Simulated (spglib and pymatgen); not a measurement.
Simulated powder pattern, Co Kα, λ = 1.79026 Å (kinematic, ideal powder, no thermal factors, no anomalous dispersion; the 14 strongest lines at most, above 1 %, up to 2θ = 90°):

```tsv
2θ (°)	I/Imax (%)
29.23	28
31.82	100
33.93	50
36.08	38
41.94	36
45.50	12
52.05	33
54.80	18
56.59	18
56.69	28
60.91	29
64.78	29
66.49	13
82.78	19
```

Q: Pick the candidate that matches the pattern.
A) Pb7(ClF6)2, P-6 (No. 174), a = b = 10.2401 Å, c = 3.9608 Å, α = β = 90.00°, γ = 120.00°
B) RbEu3F10, Fm-3m (No. 225), a = b = c = 12.0225 Å, α = β = γ = 90.00°
C) EuSnF7, P2₁ (No. 4), a = 6.1043 Å, b = 5.7222 Å, c = 8.2359 Å, α = γ = 90.00°, β = 102.69°
D) Eu7(ClF6)2, P-6 (No. 174), a = b = 9.9768 Å, c = 3.8901 Å, α = β = 90.00°, γ = 120.00°

A: D, Eu7(ClF6)2, P-6 (No. 174), a = b = 9.9768 Å, c = 3.8901 Å, α = β = 90.00°, γ = 120.00°

Other candidates: EuSnF7, DFT-relaxed, Materials Project mp-22499; Pb7(ClF6)2, DFT-relaxed, Materials Project mp-27581; RbEu3F10, DFT-relaxed, Materials Project mp-504520.

Coordinates from mp-1190780 of the Materials Project (computed, not measured). Worked out with spglib and pymatgen to 0.01 Å.
